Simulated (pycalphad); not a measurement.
Source of the numbers: pycalphad with the COST 507 light-alloy database (1999); pressure 1 atm. These are 1990s assessments: newer ones move some temperatures and phases. Phase fractions are per mole of atoms.

Give the equilibrium state of Zn-24.45Cr (at.%) at 402 °C.

CRZN13, fraction 0.814, with 7.1 Cr at.%; bcc, fraction 0.186, with >99.99 Cr at.%.

Give the equilibrium state of Zn-24.45Cr (at.%) at 577 °C.


```
T = 850.00 K, P = 101325 Pa, N = 1 mol of atoms
G = -41926 J/mol, H = 21295 J/mol, S = 74.38 J/(mol K)  (SER reference)
chemical potentials (J/mol): Zn -46223, Cr -28650
phase             fraction      x(Zn)      x(Cr)
LIQUID              0.7614     0.9922     0.0078
BCC_A2              0.2386   4.67e-05     1.0000
```

Database names, with the compositions (at.%) that they take in these runs: CRZN13: Zn 93 Cr 7. BCC_A2 is bcc.
